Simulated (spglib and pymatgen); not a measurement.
## ZrTlCdF$_{7}$ structure problem

```cif
data_Cd4F28Tl4Zr4
_chemical_formula_sum 'Zr4 Tl4 Cd4 F28'
_space_group_name_H-M_alt 'Cmcm'
_space_group_IT_number 63
_space_group_name_Hall '-C 2c 2'
_cell_length_a 6.94365
_cell_length_b 11.32818
_cell_length_c 8.65134
_cell_angle_alpha 90.000
_cell_angle_beta 90.000
_cell_angle_gamma 90.000
loop_
_space_group_symop_operation_xyz
  'x, y, z'
  '-x, -y, -z'
  '-x, -y, z+1/2'
  'x, y, -z+1/2'
  'x, -y, -z'
  '-x, y, z'
  '-x, y, -z+1/2'
  'x, -y, z+1/2'
  'x+1/2, y+1/2, z'
  '-x+1/2, -y+1/2, -z'
  '-x+1/2, -y+1/2, z+1/2'
  'x+1/2, y+1/2, -z+1/2'
  'x+1/2, -y+1/2, -z'
  '-x+1/2, y+1/2, z'
  '-x+1/2, y+1/2, -z+1/2'
  'x+1/2, -y+1/2, z+1/2'
loop_
_atom_site_label
_atom_site_type_symbol
_atom_site_symmetry_multiplicity
_atom_site_Wyckoff_symbol
_atom_site_fract_x
_atom_site_fract_y
_atom_site_fract_z
_atom_site_occupancy
Zr1 Zr 4 c 0.00000 0.19131 0.25000 1
Tl1 Tl 4 b 0.00000 0.50000 0.00000 1
Cd1 Cd 4 c 0.00000 0.19201 0.75000 1
F1 F 8 f 0.00000 0.20094 0.01365 1
F2 F 8 g 0.29555 0.14061 0.25000 1
F3 F 8 g 0.17674 0.34659 0.25000 1
F4 F 4 c 0.00000 0.00940 0.25000 1
```

Task: With the formal charges Zr +4, Tl +1, Cd +2, F -1, give the electrostatic site potentials and the Ewald energy per formula unit.

Result: Ewald energy -138.06 eV per ZrTlCdF7 (-13321 kJ/mol). Potentials: Zr (4c) -35.45 V, Tl (4b) -9.95 V, Cd (4c) -20.09 V, F (8f) 13.03 V, F (8g at 0.296, 0.141, 0.250) 11.56 V, F (8g at 0.177, 0.347, 0.250) 11.63 V, F (4c) 11.77 V (zero of potential: the cell average). This is the point-charge term alone, without repulsion, polarisation or covalency.

Coordinates from mp-561423 of the Materials Project (computed, not measured). Worked out with spglib and pymatgen to 0.01 Å.
